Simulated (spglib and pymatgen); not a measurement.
Space group C2 (No. 5); a = 7.1772 Å, b = 7.1079 Å, c = 7.0757 Å, α = 90.00°, β = 90.29°, γ = 90.00°

```json
[
 {"atom": "Al", "site": "2b", "symmetry": "2", "x": "0.5000", "y": "0.3081", "z": "0.5000"},
 {"atom": "Ga", "site": "2a", "symmetry": "2", "x": "0.0000", "y": "0.1974", "z": "0.0000"},
 {"atom": "P", "site": "4c", "symmetry": "1", "x": "0.3067", "y": "0.0003", "z": "0.2542"},
 {"atom": "O", "site": "4c", "symmetry": "1", "x": "0.1921", "y": "0.0417", "z": "0.0735"},
 {"atom": "O", "site": "4c", "symmetry": "1", "x": "0.3179", "y": "0.4539", "z": "0.5757"},
 {"atom": "O", "site": "4c", "symmetry": "1", "x": "0.4275", "y": "0.1710", "z": "0.3071"},
 {"atom": "O", "site": "4c", "symmetry": "1", "x": "0.0652", "y": "0.3304", "z": "0.7881"}
]
```

Problem. Expand the sites to the full conventional cell.

Solution. 24 atoms, in fractional coordinates:

| atom | x | y | z |
|---|---|---|---|
| Al | 0.0000 | 0.8081 | 0.5000 |
| Al | 0.5000 | 0.3081 | 0.5000 |
| Ga | 0.0000 | 0.1974 | 0.0000 |
| Ga | 0.5000 | 0.6974 | 0.0000 |
| P | 0.1933 | 0.5003 | 0.7458 |
| P | 0.3067 | 0.0003 | 0.2542 |
| P | 0.6933 | 0.0003 | 0.7458 |
| P | 0.8067 | 0.5003 | 0.2542 |
| O | 0.1921 | 0.0417 | 0.0735 |
| O | 0.3079 | 0.5417 | 0.9265 |
| O | 0.6921 | 0.5417 | 0.0735 |
| O | 0.8079 | 0.0417 | 0.9265 |
| O | 0.1821 | 0.9539 | 0.4243 |
| O | 0.3179 | 0.4539 | 0.5757 |
| O | 0.6821 | 0.4539 | 0.4243 |
| O | 0.8179 | 0.9539 | 0.5757 |
| O | 0.0725 | 0.6710 | 0.6929 |
| O | 0.4275 | 0.1710 | 0.3071 |
| O | 0.5725 | 0.1710 | 0.6929 |
| O | 0.9275 | 0.6710 | 0.3071 |
| O | 0.0652 | 0.3304 | 0.7881 |
| O | 0.4348 | 0.8304 | 0.2119 |
| O | 0.5652 | 0.8304 | 0.7881 |
| O | 0.9348 | 0.3304 | 0.2119 |

Coordinates from mp-1228948 of the Materials Project (computed, not measured). Analysis: spglib and pymatgen, 0.01 Å.
